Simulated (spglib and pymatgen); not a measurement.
```cif
data_P4Se12Sn4
_chemical_formula_sum 'Sn4 P4 Se12'
_space_group_name_H-M_alt 'Pc'
_space_group_IT_number 7
_space_group_name_Hall 'P -2yc'
_cell_length_a 6.91961
_cell_length_b 7.87901
_cell_length_c 12.23592
_cell_angle_alpha 90.000
_cell_angle_beta 124.386
_cell_angle_gamma 90.000
loop_
_atom_site_label
_atom_site_type_symbol
_atom_site_symmetry_multiplicity
_atom_site_Wyckoff_symbol
_atom_site_fract_x
_atom_site_fract_y
_atom_site_fract_z
_atom_site_occupancy
Sn1 Sn 2 a 0.79660 0.10880 0.29150 1
Sn2 Sn 2 a 0.25940 0.63630 0.30370 1
P1 P 2 a 0.87660 0.64140 0.43250 1
P2 P 2 a 0.12210 0.14880 0.06070 1
Se1 Se 2 a 0.89520 0.05600 0.54550 1
Se2 Se 2 a 0.36360 0.24930 0.25910 1
Se3 Se 2 a 0.70330 0.45210 0.02530 1
Se4 Se 2 a 0.63410 0.24270 0.73810 1
Se5 Se 2 a 0.11170 0.44690 0.44190 1
Se6 Se 2 a 0.28080 0.06150 0.95650 1
```

Problem. Compute the powder pattern for Ag Kα radiation (λ = 0.560885 Å).

Solution. Simulated powder pattern, Ag Kα, λ = 0.560885 Å (kinematic, ideal powder, no thermal factors, no anomalous dispersion; the 30 strongest lines at most, above 1 %, up to 2θ = 30°):

```csv
2θ (°),d (Å),I/Imax (%),hkl
6.37,5.049,34,(002)
6.96,4.622,65,(-1 1 2)+(110)
8.76,3.670,48,(021)
9.40,3.424,26,(-1 2 1)
9.92,3.242,45,(120)+(-1 2 2)
10.16,3.168,31,(-2 1 2)
10.36,3.106,100,(022)
10.63,3.028,35,(102)
10.65,3.022,90,(-2 1 3)+(-2 1 1)
11.27,2.855,40,(200)
11.28,2.853,40,(-2 0 4)
11.36,2.834,50,(121)+(-1 2 3)
11.39,2.826,64,(112)
11.40,2.825,33,(-1 1 4)
11.99,2.684,27,(210)
12.00,2.682,34,(-2 1 4)
12.58,2.559,41,(023)
12.76,2.524,43,(004)
12.79,2.518,71,(-2 2 1)+(-2 2 3)
13.12,2.455,73,(-1 3 1)
13.50,2.386,21,(-1 3 2)+(130)
14.59,2.208,25,(-1 3 3)+(131)
14.90,2.162,30,(-3 1 2)+(-3 1 4)
15.90,2.028,23,(-3 1 1)
15.91,2.027,20,(-3 1 5)
17.03,1.894,19,(-1 4 1)
18.34,1.760,29,(133)+(-1 3 5)
18.55,1.740,21,(124)
19.11,1.690,22,(-4 1 4)
22.00,1.470,34,(151)+(-1 5 3)
```

Coordinates from mp-570370 of the Materials Project (computed, not measured). (spglib and pymatgen; tolerance 0.01 Å.)
